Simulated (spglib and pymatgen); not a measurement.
## La₃AgSnSe₇ in P6₃

Space group P6₃ (No. 173); a = 10.9243 Å, b = 10.9243 Å, c = 6.3298 Å, α = 90.00°, β = 90.00°, γ = 120.00°

```
atom  site  symmetry       x       y       z
----  ----  --------  ------  ------  ------
La      6c         1  0.2235  0.3569  0.1175
Ag      2a       3..  0.0000  0.0000  0.0540
Sn      2b       3..  0.6667  0.3333  0.1994
Se      2b       3..  0.3333  0.6667  0.3006
Se      6c         1  0.2696  0.1033  0.0929
Se      6c         1  0.5750  0.0888  0.3710
```

Task: Generate every atomic position in the conventional cell.

Result: 24 atoms, in fractional coordinates:

```json
[
 {"atom": "La", "x": "0.1334", "y": "0.7765", "z": "0.1175"},
 {"atom": "La", "x": "0.2235", "y": "0.3569", "z": "0.1175"},
 {"atom": "La", "x": "0.3569", "y": "0.1334", "z": "0.6175"},
 {"atom": "La", "x": "0.6431", "y": "0.8666", "z": "0.1175"},
 {"atom": "La", "x": "0.7765", "y": "0.6431", "z": "0.6175"},
 {"atom": "La", "x": "0.8666", "y": "0.2235", "z": "0.6175"},
 {"atom": "Ag", "x": "0.0000", "y": "0.0000", "z": "0.0540"},
 {"atom": "Ag", "x": "0.0000", "y": "0.0000", "z": "0.5540"},
 {"atom": "Sn", "x": "0.3333", "y": "0.6667", "z": "0.6994"},
 {"atom": "Sn", "x": "0.6667", "y": "0.3333", "z": "0.1994"},
 {"atom": "Se", "x": "0.3333", "y": "0.6667", "z": "0.3006"},
 {"atom": "Se", "x": "0.6667", "y": "0.3333", "z": "0.8006"},
 {"atom": "Se", "x": "0.1033", "y": "0.8337", "z": "0.5929"},
 {"atom": "Se", "x": "0.1663", "y": "0.2696", "z": "0.5929"},
 {"atom": "Se", "x": "0.2696", "y": "0.1033", "z": "0.0929"},
 {"atom": "Se", "x": "0.7304", "y": "0.8967", "z": "0.5929"},
 {"atom": "Se", "x": "0.8337", "y": "0.7304", "z": "0.0929"},
 {"atom": "Se", "x": "0.8967", "y": "0.1663", "z": "0.0929"},
 {"atom": "Se", "x": "0.0888", "y": "0.5138", "z": "0.8710"},
 {"atom": "Se", "x": "0.4250", "y": "0.9112", "z": "0.8710"},
 {"atom": "Se", "x": "0.4862", "y": "0.5750", "z": "0.8710"},
 {"atom": "Se", "x": "0.5138", "y": "0.4250", "z": "0.3710"},
 {"atom": "Se", "x": "0.5750", "y": "0.0888", "z": "0.3710"},
 {"atom": "Se", "x": "0.9112", "y": "0.4862", "z": "0.3710"}
]
```

Structure: Materials Project mp-17155, relaxed with DFT. By spglib and pymatgen, symprec 0.01 Å.
